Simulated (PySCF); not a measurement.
Gas-phase reaction: TeF₆ + O ⇌ TeF₄ + F₂O

Computed with PySCF and rigid-rotor harmonic-oscillator thermochemistry at 1 bar. † marks an energy on the PBE0/def2-TZVP geometry and frequencies; other levels use their own. MP2 freezes the core. Open shells (unrestricted): O (multiplicity 3, electronic degeneracy 9); the rest are closed-shell singlets. Spin-orbit splitting is ignored; it lowers the true energy and changes the entropy of O. B3LYP is the form with VWN-RPA correlation. Te: scalar-relativistic def2 core potential, no spin-orbit coupling. MP2 isn't extrapolated to the basis-set limit; its ΔH°(298 K) is 221.5 kJ in def2-SVP and 227.6 kJ in def2-TZVPP. The harmonic model lacks anharmonicity and excited electronic states, which grow with temperature; levels with a mode under 35 cm⁻¹ are left out.

ΔH° and ΔS° at 298 K: B3LYP/def2-TZVP† 150 kJ, 75 J/K; BLYP/def2-TZVP† 74 kJ, 75 J/K; HF/def2-TZVP† 486 kJ, 75 J/K; MP2/def2-TZVPP† 228 kJ, 75 J/K; PBE/def2-SVP 51 kJ, 74 J/K; PBE0/def2-TZVP 185 kJ, 75 J/K.

### Question
With the heat capacities included, give log10 K (1 bar) at 600, 1000, 1200, 2000, 2500 K from B3LYP/def2-TZVP†, BLYP/def2-TZVP†, HF/def2-TZVP†, MP2/def2-TZVPP†, PBE/def2-SVP, PBE0/def2-TZVP.

### Answer
```json
[
 {"T (K)": "600", "B3LYP/def2-TZVP†": "-9.3", "BLYP/def2-TZVP†": "-2.6", "HF/def2-TZVP†": "-38.5", "MP2/def2-TZVPP†": "-16.0", "PBE/def2-SVP": "-0.7", "PBE0/def2-TZVP": "-12.3"},
 {"T (K)": "1000", "B3LYP/def2-TZVP†": "-4.3", "BLYP/def2-TZVP†": "-0.3", "HF/def2-TZVP†": "-21.8", "MP2/def2-TZVPP†": "-8.3", "PBE/def2-SVP": "0.8", "PBE0/def2-TZVP": "-6.1"},
 {"T (K)": "1200", "B3LYP/def2-TZVP†": "-3.0", "BLYP/def2-TZVP†": "0.3", "HF/def2-TZVP†": "-17.7", "MP2/def2-TZVPP†": "-6.4", "PBE/def2-SVP": "1.2", "PBE0/def2-TZVP": "-4.6"},
 {"T (K)": "2000", "B3LYP/def2-TZVP†": "-0.7", "BLYP/def2-TZVP†": "1.3", "HF/def2-TZVP†": "-9.5", "MP2/def2-TZVPP†": "-2.7", "PBE/def2-SVP": "1.8", "PBE0/def2-TZVP": "-1.6"},
 {"T (K)": "2500", "B3LYP/def2-TZVP†": "-0.1", "BLYP/def2-TZVP†": "1.5", "HF/def2-TZVP†": "-7.1", "MP2/def2-TZVPP†": "-1.7", "PBE/def2-SVP": "1.9", "PBE0/def2-TZVP": "-0.8"}
]
```
